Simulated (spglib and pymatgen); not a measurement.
Tb(MnAl₂)₄ in I4/mmm

```cif
data_Al16Mn8Tb2
_chemical_formula_sum 'Tb2 Mn8 Al16'
_space_group_name_H-M_alt 'I4/mmm'
_space_group_IT_number 139
_space_group_name_Hall '-I 4 2'
_cell_length_a 8.78874
_cell_length_b 8.78874
_cell_length_c 5.15093
_cell_angle_alpha 90.000
_cell_angle_beta 90.000
_cell_angle_gamma 90.000
loop_
_atom_site_label
_atom_site_type_symbol
_atom_site_symmetry_multiplicity
_atom_site_Wyckoff_symbol
_atom_site_fract_x
_atom_site_fract_y
_atom_site_fract_z
_atom_site_occupancy
Tb1 Tb 2 a 0.00000 0.00000 0.00000 1
Mn1 Mn 8 f 0.25000 0.25000 0.25000 1
Al1 Al 8 i 0.00000 0.33666 0.00000 1
Al2 Al 8 j 0.00000 0.22525 0.50000 1
```

Problem. What layers does a cut along (001) meet, and what is the surface unit cell?

Solution. Surface mesh 8.789 Å × 8.789 Å, angle 90.0°, area 77.24 Å². The stacking repeats (up to a lateral shift) every 2.575 Å. Layers (atoms within 0.1 Å grouped), per mesh:

```csv
layer,height (Å),atoms,gap to next (Å)
1,0.00,Mn4,1.29
2,1.29,Al8 Tb,1.29
```

Coordinates from mp-1104796 of the Materials Project (computed, not measured). Analysis: spglib and pymatgen, 0.01 Å.
